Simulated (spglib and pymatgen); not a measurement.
Simulated powder pattern, Fe Kα, λ = 1.93735 Å (kinematic, ideal powder, no thermal factors, no anomalous dispersion; the 14 strongest lines at most, above 1 %, up to 2θ = 90°):

| 2θ (°) | I/Imax (%) |
|---|---|
| 32.56 | 100 |
| 46.71 | 75 |
| 58.09 | 26 |
| 68.19 | 12 |
| 77.62 | 35 |
| 86.72 | 27 |

Question: Pick the candidate that matches the pattern.
A) Rb2Te, Fm-3m (No. 225), a = b = c = 8.5622 Å, α = β = γ = 90.00°
B) RbBr, Fm-3m (No. 225), a = b = c = 6.9119 Å, α = β = γ = 90.00°
C) TlBr, Cmcm (No. 63), a = 4.4195 Å, b = 12.4445 Å, c = 4.9718 Å, α = β = γ = 90.00°
D) RbBr, Pm-3m (No. 221), a = b = c = 4.1261 Å, α = β = γ = 90.00°

Answer: B, RbBr, Fm-3m (No. 225), a = b = c = 6.9119 Å, α = β = γ = 90.00°

Other candidates: RbBr, DFT-relaxed, Materials Project mp-23303; TlBr, DFT-relaxed, Materials Project mp-568949; Rb2Te, DFT-relaxed, Materials Project mp-441.

Structure: Materials Project mp-22867, relaxed with DFT. (spglib and pymatgen; tolerance 0.01 Å.)
